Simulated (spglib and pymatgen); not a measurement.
Total pair distribution g(r) of the ideal crystal, all pairs weighted alike, broadened by a Gaussian of σ = 0.08 Å:

```csv
r (Å),g(r)
1.5,0.00
1.6,0.01
1.7,0.37
1.8,2.29
1.9,2.96
2.0,0.81
2.1,0.05
2.2,0.00
2.3,0.00
2.4,0.03
2.5,0.63
2.6,2.77
2.7,2.54
2.8,0.49
2.9,0.02
3.0,0.02
3.1,0.55
3.2,3.14
3.3,3.79
3.4,0.96
3.5,0.06
3.6,0.11
3.7,0.80
3.8,1.90
3.9,1.76
4.0,1.01
4.1,0.23
4.2,0.01
4.3,0.00
4.4,0.05
4.5,0.50
4.6,1.35
4.7,1.05
4.8,0.21
4.9,0.01
5.0,0.01
5.1,0.20
5.2,1.61
5.3,3.16
5.4,1.64
5.5,0.89
5.6,2.54
5.7,2.14
5.8,0.58
5.9,1.03
6.0,1.08
```

Question: To which candidate does the pair distribution belong?
(A) CsPbF3, Pm-3m (No. 221), a = b = c = 4.8314 Å, α = β = γ = 90.00°
(B) Cs2CrF6, Fm-3m (No. 225), a = b = c = 9.1618 Å, α = β = γ = 90.00°
(C) RbCrF6, R-3, hexagonal axes (No. 148), a = b = 7.4148 Å, c = 7.4086 Å, α = β = 90.00°, γ = 120.00°
(D) CsBrF, I4/mmm (No. 139), a = b = 4.3091 Å, c = 19.9457 Å, α = β = γ = 90.00°

Answer: B, Cs2CrF6, Fm-3m (No. 225), a = b = c = 9.1618 Å, α = β = γ = 90.00°

Other candidates: CsPbF3, DFT-relaxed, Materials Project mp-5811; RbCrF6, DFT-relaxed, Materials Project mp-554311; CsBrF, DFT-relaxed, Materials Project mp-22935.

The structure is the DFT-relaxed one (GGA, GGA+U or r2SCAN) of Materials Project entry mp-557324. Worked out with spglib and pymatgen to 0.01 Å.
